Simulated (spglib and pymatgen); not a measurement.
Cr₅Se₈: monoclinic, a = 11.6820 Å, b = 7.2475 Å, c = 8.5017 Å, α = 90.00°, β = 132.31°, γ = 90.00°.

Task: Compute d for (-2 1 3) and (-1 3 3) and their interplanar angle.

Result: d(-2 1 3) = 2.568 Å, d(-1 3 3) = 1.720 Å, angle between normals 27.9°; both lie in the zone [-6 3 -5].

Task: Compute d for (1 2 -1) and (3 -2 -1) and their interplanar angle.

Result: d(1 2 -1) = 3.332 Å, d(3 -2 -1) = 2.602 Å, angle between normals 121.5°; both lie in the zone [-2 -1 -4].

Task: Give the spacings of the planes (-1 -1 2) and (3 1 -2) and the angle between them.

Result: d(-1 -1 2) = 3.449 Å, d(3 1 -2) = 3.295 Å, angle between normals 134.1°; both lie in the zone [021].

Structure: Materials Project mp-1104327, relaxed with DFT. Worked out with spglib and pymatgen to 0.01 Å.
